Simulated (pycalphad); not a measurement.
An equivalent pycalphad script:

```python
from pycalphad import Database, equilibrium, calculate, variables as v
import numpy as np
db = Database('COST507.tdb')
comps = ['TA', 'TI', 'VA']
phases = ['BCC_A2', 'HCP_A3', 'LIQUID']
eq = equilibrium(db, comps, phases, {v.X('TI'): 0.545, v.T: np.arange(3500, 499, -100), v.P: 101325, v.N: 1}, output=['HM', 'SM'])
```

All values are pycalphad results on the COST 507 light-alloy database (1999) (1 atm), not direct measurements. The data set is of 1999 and partly superseded. Phase fractions are per mole of atoms. Kinetics are ignored, which matters at the lower temperatures.

Results at three of the temperatures:

```
T = 3000.00 K, P = 101325 Pa, N = 1 mol of atoms
G = -252951 J/mol, H = 119501 J/mol, S = 124.15 J/(mol K)  (SER reference)
chemical potentials (J/mol): Ta -257990, Ti -248744
phase             fraction      x(Ta)      x(Ti)
LIQUID              1.0000     0.4550     0.5450
```

```
T = 2500.00 K, P = 101325 Pa, N = 1 mol of atoms
G = -192816 J/mol, H = 97614 J/mol, S = 116.17 J/(mol K)  (SER reference)
chemical potentials (J/mol): Ta -197169, Ti -189183
phase             fraction      x(Ta)      x(Ti)
LIQUID              1.0000     0.4550     0.5450
```

```
T = 2000.00 K, P = 101325 Pa, N = 1 mol of atoms
G = -140312 J/mol, H = 56580 J/mol, S = 98.45 J/(mol K)  (SER reference)
chemical potentials (J/mol): Ta -149470, Ti -132666
phase             fraction      x(Ta)      x(Ti)
BCC_A2              1.0000     0.4550     0.5450
```

Changes of the phase set, refined by bisection:

```tsv
T (°C)	phases above	phases below
2194.6	liquid	bcc + liquid
2017.9	bcc + liquid	bcc
612.4	bcc	bcc + hcp
```

BCC_A2 is bcc.
